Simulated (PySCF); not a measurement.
Gas-phase reaction: 2 AlCl + 2 Cl2 + AlH3 → 3 AlHCl2

Computed with PySCF and rigid-rotor harmonic-oscillator thermochemistry at 1 bar. † marks an energy on the PBE0/def2-TZVP geometry and frequencies; other levels use their own. All species are closed-shell singlets. AlH3, AlHCl2: computed as isolated molecules; such fragments, hydroxides, amides, oligomers or adducts are transient or little studied in the gas.

PBE/def2-TZVP† gives ΔH°(298 K) = -1034 kJ.

What do r2SCAN/def2-TZVP†, PBE0/def2-QZVP†, PBE/def2-SVP give?

r2SCAN/def2-TZVP†: -1149 kJ; PBE0/def2-QZVP†: -1086 kJ; PBE/def2-SVP: -1085 kJ. For scale, ΔH°(298 K) is -1034 kJ at this level, -1083 kJ at ωB97M-V/def2-TZVP†, and runs from -1217 to -996 kJ over the 20 levels computed.
